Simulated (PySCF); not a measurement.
Gas-phase reaction: 2 BH₂Cl + BCl₂ → 2 BHCl₂ + BH₂

Method: PySCF energies plus ideal-gas RRHO corrections (1 bar). S°(298 K) at PBE0/def2-TZVP differs from the NASA 1993 table for BH₂ (+14 J/mol/K); whether the harmonic model or the table's entry is off was not settled. † marks an energy on the PBE0/def2-TZVP geometry and frequencies. MP2 freezes the core. Open shells (unrestricted): BCl₂ (multiplicity 2), BH₂ (multiplicity 2); the rest are closed-shell singlets. BH₂Cl: computed as isolated molecules; such fragments, hydroxides, amides, oligomers or adducts are transient or little studied in the gas. MP2 isn't extrapolated to the basis-set limit; its ΔH°(298 K) is 2.8 kJ in def2-SVP and 5.1 kJ in def2-TZVPP. The harmonic model lacks anharmonicity and excited electronic states, which grow with temperature; levels with a mode under 35 cm⁻¹ are left out.

ΔH° and ΔS° at 298 K: BLYP/def2-TZVP† 21 kJ, -9 J/K; M06-2X/def2-TZVP† 16 kJ, -9 J/K; MP2/def2-TZVPP† 5 kJ, -9 J/K; PBE0/def2-QZVP† 16 kJ, -9 J/K; r2SCAN/def2-TZVP† 16 kJ, -9 J/K.

Task: With the heat capacities included, give log10 K (1 bar) at 1000, 1200, 1400, 2000, 2500 K from BLYP/def2-TZVP†, M06-2X/def2-TZVP†, MP2/def2-TZVPP†, PBE0/def2-QZVP†, r2SCAN/def2-TZVP†.

Result: 
```
T (K)  BLYP/def2-TZVP†  M06-2X/def2-TZVP†  MP2/def2-TZVPP†  PBE0/def2-QZVP†  r2SCAN/def2-TZVP†
-----  ---------------  -----------------  ---------------  ---------------  -----------------
1000              -1.4               -1.1             -0.6             -1.1               -1.1
1200              -1.2               -0.9             -0.5             -0.9               -0.9
1400              -1.0               -0.8             -0.4             -0.8               -0.8
2000              -0.8               -0.6             -0.3             -0.6               -0.6
2500              -0.6               -0.5             -0.3             -0.5               -0.5
```
